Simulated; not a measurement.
Dissociation curve of PH (cation, charge +1), lowest doublet found (which spin is the ground state isn't settled by this scan).

Methods: NEVPT4(SD) = unnamed code with FIC NEVPT4(SD) on CASSCF(5,5)/aug-cc-pVTZ, frozen core; UMP2 = MP2 on UHF/aug-cc-pVTZ, frozen core; ROCCSD = CCSD on ROHF/aug-cc-pVTZ, frozen core.

Energies are in kJ/mol, each relative to the lowest point of its own curve between 1.19 and 1.74 Å, where full CI is lowest.

```tsv
R / Å	NEVPT4(SD)	UMP2	ROCCSD
1.00	396.8	398.2	395.9
1.08	224.0	224.1	223.2
1.14	137.1	136.4	136.3
1.19	85.6	84.5	84.9
1.25	43.0	41.9	42.6
1.30	20.2	19.4	20.2
1.36	5.3	4.4	5.1
1.39	1.6	1.0	1.5
1.44	0.0	0.0	0.0
1.49	3.1	4.0	3.3
1.55	11.4	13.9	11.9
1.64	30.7	36.2	31.8
1.74	57.8	68.0	59.8
1.86	93.9	113.9	97.2
2.01	139.3	181.9	144.5
2.23	198.7	243.6	207.9
2.43	241.3	273.4	255.0
2.70	280.4	286.2	—
3.05	306.3	295.8	—
3.48	318.5	302.4	—
4.00	—	306.0	—
```

A dash means that the run gave no value there, or that the column was ended at a point which the program doubted or which failed a test of continuity chosen for this set; such a test can also cut sound points.

The scan ran from 1.00 to 4.68 Å; beyond the distances shown full CI changes its symmetry label. The natural occupations jump between 1.25 and 1.30 Å in the active space behind NEVPT4(SD). The unrestricted determinant behind UMP2 is spin-contaminated at 1.00, 1.86 to 4.00 Å (<S²> up to 1.8, against 0.75 for a pure doublet). The T1 diagnostic of CCSD on the restricted reference of ROCCSD exceeds 0.045 at 2.43 Å.
